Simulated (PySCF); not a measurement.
C₂Br₂ClF, SMILES BrC(=C(Cl)F)Br.

Geometry: PBE-D3(BJ)/def2-SVP. The structure was generated by enumeration, and PubChem lists no compound with its InChIKey, so it may never have been made.

Computed with CAM-B3LYP/def2-TZVP (PySCF).

Symmetry labels are those of the subgroup Cs that the program uses (full group Cs).

List the valence orbital energies around the gap with their symmetry. (Estimate from the structure and the level; the computed values follow.)


```csv
orbital,symmetry,energy (eV)
HOMO−7,A',-13.41
HOMO−6,A",-12.81
HOMO−5,A",-11.70
HOMO−4,A',-11.59
HOMO−3,A',-10.71
HOMO−2,A",-10.34
HOMO−1,A',-9.85
HOMO,A",-8.55
LUMO,A',0.03
LUMO+1,A",0.24
LUMO+2,A',0.56
LUMO+3,A',2.03
```
